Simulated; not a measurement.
A set of cells, compared by their band gap.

Cell A: CaH2 (Pnma), 12 atoms in the cell, k-point mesh 10×6×6 on the run's own vectors.
```cif
data_H8Ca4
_chemical_formula_sum 'Ca4 H8'
_space_group_name_H-M_alt 'P 1'
_space_group_IT_number 1
_cell_length_a 3.57060
_cell_length_b 5.90107
_cell_length_c 6.76704
_cell_angle_alpha 90.000
_cell_angle_beta 90.000
_cell_angle_gamma 90.000
loop_
_space_group_symop_operation_xyz
  'x, y, z'
loop_
_atom_site_label
_atom_site_type_symbol
_atom_site_fract_x
_atom_site_fract_y
_atom_site_fract_z
_atom_site_occupancy
Ca1 Ca 0.75000 0.26082 0.38970 1
Ca2 Ca 0.25000 0.73918 0.61030 1
Ca3 Ca 0.25000 0.23918 0.88970 1
Ca4 Ca 0.75000 0.76082 0.11030 1
H1 H 0.75000 0.52571 0.82296 1
H2 H 0.25000 0.47429 0.17704 1
H3 H 0.25000 0.97429 0.32296 1
H4 H 0.75000 0.02571 0.67704 1
H5 H 0.25000 0.35559 0.57244 1
H6 H 0.75000 0.64441 0.42756 1
H7 H 0.75000 0.14441 0.07244 1
H8 H 0.25000 0.85559 0.92756 1
```

Cell B: CaO (rock salt, Fm-3m), 2 atoms in the cell, k-point mesh 12×12×12 on the run's own vectors.
```
CaO
1.0
    0.00000     2.41540     2.41540
    2.41540     0.00000     2.41540
    2.41540     2.41540     0.00000
Ca O
1 1
Direct
  0.00000   0.00000   0.00000
  0.50000   0.50000   0.50000
```

Computed with an electronic-structure code (plane waves, PAW), the program's default PAW set, cutoff 500 eV. The structures are at rest with PBE; other levels are single points on them. Neutral cells; Fermi-Dirac smearing of at most 0.05 eV in the solids, energies taken to zero width. The lattices are those relaxed with PBE, so at other levels the solids can be strained. The structures are the rest points that the relaxations reached, not proven lowest. A dispersion term ran beside these levels; it doesn't touch the electrons. Gaps are highest filled to lowest empty Kohn-Sham level on the run's k-point mesh, states of defects and surfaces included; edges off the mesh make the true gap smaller, and under 0.08 eV counts as none; a gap is called direct where the least direct separation is within 0.02 eV of it.

### Question
Give the band gap (eV) at the level r2SCAN, cell by cell.

### Answer
| system | r2SCAN |
|---|---|
| A | 3.53 (indirect) |
| B | 4.20 (indirect) |

With r2SCAN the value of B exceeds that of A by 0.67 eV.

The program is a first-principles code.
